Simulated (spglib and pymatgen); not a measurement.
Na$_{4}$Sr$_{2}$TiP$_{4}$ in Cc

Space group Cc (No. 9); a = 9.3511 Å, b = 16.2982 Å, c = 7.4396 Å, α = 90.00°, β = 90.54°, γ = 90.00°

| atom | site | symmetry | x | y | z |
|---|---|---|---|---|---|
| Na | 4a | 1 | 0.2965 | 0.2335 | 0.8876 |
| Na | 4a | 1 | 0.1991 | 0.0686 | 0.2075 |
| Na | 4a | 1 | 0.2978 | 0.5739 | 0.2315 |
| Na | 4a | 1 | 0.0068 | 0.1388 | 0.7233 |
| Sr | 4a | 1 | 0.2045 | 0.2613 | 0.3915 |
| Sr | 4a | 1 | 0.4926 | 0.0293 | 0.8896 |
| Ti | 4a | 1 | 0.0055 | 0.6680 | 0.4980 |
| P | 4a | 1 | 0.4988 | 0.1640 | 0.1751 |
| P | 4a | 1 | 0.2099 | 0.4051 | 0.1116 |
| P | 4a | 1 | 0.2899 | 0.0957 | 0.5939 |
| P | 4a | 1 | 0.4991 | 0.6935 | 0.0997 |

Expand the sites to the full conventional cell.

44 atoms, in fractional coordinates:

| atom | x | y | z |
|---|---|---|---|
| Na | 0.2965 | 0.2335 | 0.8876 |
| Na | 0.2965 | 0.7665 | 0.3876 |
| Na | 0.7965 | 0.2665 | 0.3876 |
| Na | 0.7965 | 0.7335 | 0.8876 |
| Na | 0.1991 | 0.0686 | 0.2075 |
| Na | 0.1991 | 0.9314 | 0.7075 |
| Na | 0.6991 | 0.4314 | 0.7075 |
| Na | 0.6991 | 0.5686 | 0.2075 |
| Na | 0.2978 | 0.4261 | 0.7315 |
| Na | 0.2978 | 0.5739 | 0.2315 |
| Na | 0.7978 | 0.0739 | 0.2315 |
| Na | 0.7978 | 0.9261 | 0.7315 |
| Na | 0.0068 | 0.1388 | 0.7233 |
| Na | 0.0068 | 0.8612 | 0.2233 |
| Na | 0.5068 | 0.3612 | 0.2233 |
| Na | 0.5068 | 0.6388 | 0.7233 |
| Sr | 0.2045 | 0.2613 | 0.3915 |
| Sr | 0.2045 | 0.7387 | 0.8915 |
| Sr | 0.7045 | 0.2387 | 0.8915 |
| Sr | 0.7045 | 0.7613 | 0.3915 |
| Sr | 0.4926 | 0.0293 | 0.8896 |
| Sr | 0.4926 | 0.9707 | 0.3896 |
| Sr | 0.9926 | 0.4707 | 0.3896 |
| Sr | 0.9926 | 0.5293 | 0.8896 |
| Ti | 0.0055 | 0.3320 | 0.9980 |
| Ti | 0.0055 | 0.6680 | 0.4980 |
| Ti | 0.5055 | 0.1680 | 0.4980 |
| Ti | 0.5055 | 0.8320 | 0.9980 |
| P | 0.4988 | 0.1640 | 0.1751 |
| P | 0.4988 | 0.8360 | 0.6751 |
| P | 0.9988 | 0.3360 | 0.6751 |
| P | 0.9988 | 0.6640 | 0.1751 |
| P | 0.2099 | 0.4051 | 0.1116 |
| P | 0.2099 | 0.5949 | 0.6116 |
| P | 0.7099 | 0.0949 | 0.6116 |
| P | 0.7099 | 0.9051 | 0.1116 |
| P | 0.2899 | 0.0957 | 0.5939 |
| P | 0.2899 | 0.9043 | 0.0939 |
| P | 0.7899 | 0.4043 | 0.0939 |
| P | 0.7899 | 0.5957 | 0.5939 |
| P | 0.4991 | 0.3065 | 0.5997 |
| P | 0.4991 | 0.6935 | 0.0997 |
| P | 0.9991 | 0.1935 | 0.0997 |
| P | 0.9991 | 0.8065 | 0.5997 |

The structure is the DFT-relaxed one (GGA, GGA+U or r2SCAN) of Materials Project entry mp-1221155. By spglib and pymatgen, symprec 0.01 Å.
